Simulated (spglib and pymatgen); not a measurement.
```cif
data_Cu4Si4Tm2
_chemical_formula_sum 'Tm2 Si4 Cu4'
_space_group_name_H-M_alt 'I4/mmm'
_space_group_IT_number 139
_space_group_name_Hall '-I 4 2'
_cell_length_a 3.90795
_cell_length_b 3.90795
_cell_length_c 9.94323
_cell_angle_alpha 90.000
_cell_angle_beta 90.000
_cell_angle_gamma 90.000
loop_
_atom_site_label
_atom_site_type_symbol
_atom_site_symmetry_multiplicity
_atom_site_Wyckoff_symbol
_atom_site_fract_x
_atom_site_fract_y
_atom_site_fract_z
_atom_site_occupancy
Tm1 Tm 2 a 0.00000 0.00000 0.00000 1
Si1 Si 4 e 0.00000 0.00000 0.38327 1
Cu1 Cu 4 d 0.00000 0.50000 0.25000 1
```

Problem. Decompose the zone-centre vibrations into irreducible representations and say which are IR or Raman active.

Solution. Point group 4/mmm, 5 atoms in the primitive cell, 15 modes. Γ = A1g + B1g + 2Eg + 3A2u + 3Eu. Acoustic: A2u + Eu. IR active: 2A2u + 2Eu. Raman active: A1g + B1g + 2Eg. Silent: none. (Labels as in phonopy's character tables, standard setting.)

The structure is the DFT-relaxed one (GGA, GGA+U or r2SCAN) of Materials Project entry mp-4903. Analysis: spglib and pymatgen, 0.01 Å.
